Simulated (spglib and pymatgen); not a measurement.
Here is the system:

```
CELL_PARAMETERS angstrom
     -2.10600     2.10600     7.21617
      2.10600    -2.10600     7.21617
      2.10600     2.10600    -7.21617
ATOMIC_POSITIONS crystal
  Nd 0.24893 0.74893 0.50000
  Nd 0.49893 0.49893 0.00000
  Si 0.66848 0.16848 0.50000
  Si 0.91848 0.91848 0.00000
  Pt 0.83659 0.33659 0.50000
  Pt 0.08659 0.08659 0.00000
```

### Question
Reduce this cell to its standard setting and name the space group.

### Answer
Tetragonal, point group 4mm, Pearson symbol tI12; the primitive cell holds 6 atoms. Sites, in one of the equivalent choices of origin:

Space group I4₁md (No. 109); a = 4.212 Å, b = 4.212 Å, c = 14.432 Å, α = 90.00°, β = 90.00°, γ = 90.00°

```tsv
atom	site	symmetry	x	y	z
Nd	4a	2mm.	0.0000	0.0000	0.2489
Si	4a	2mm.	0.0000	0.0000	0.6685
Pt	4a	2mm.	0.0000	0.0000	0.8366
```

Structure: Materials Project mp-1077762, relaxed with DFT. By spglib and pymatgen, symprec 0.01 Å.
